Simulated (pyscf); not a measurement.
Structures and frequencies: ωB97X-D3(BJ)/def2-SVP in PySCF.

SMILES: CO[SiH2]O
```xyz
10

C      0.7366     0.3218     0.4692
O     -0.5010    -0.3225     0.2936
Si    -1.5439    -0.0384    -0.9666
O     -3.0027    -0.7342    -0.6133
H      1.1152     0.0967     1.4784
H      0.6488     1.4208     0.3717
H      1.4867    -0.0293    -0.2633
H     -1.0860    -0.6734    -2.2288
H     -1.6476     1.4446    -1.1371
H     -3.4150    -0.4793     0.2185
```

Q: How much does it cost (ΔH, 298 K, ωB97M-D3(BJ)/def2-TZVP) to split H₃C–O–SiH₂–OH at its H–Si bond into H₃C–O–SiH•–OH + H•?

A: H–Si to H₃C–O–SiH•–OH + H•: 94.6 kcal/mol. The 7 functionals that were run give +86.5 (PBE) to +94.6 kcal/mol (ωB97M-D3(BJ)). H₃C–O–SiH•–OH lies 24.7 kcal/mol over its isomer H₃C–Si•(OH)–OH, and others may lie lower still (electronic energy, ωB97M-D3(BJ)).
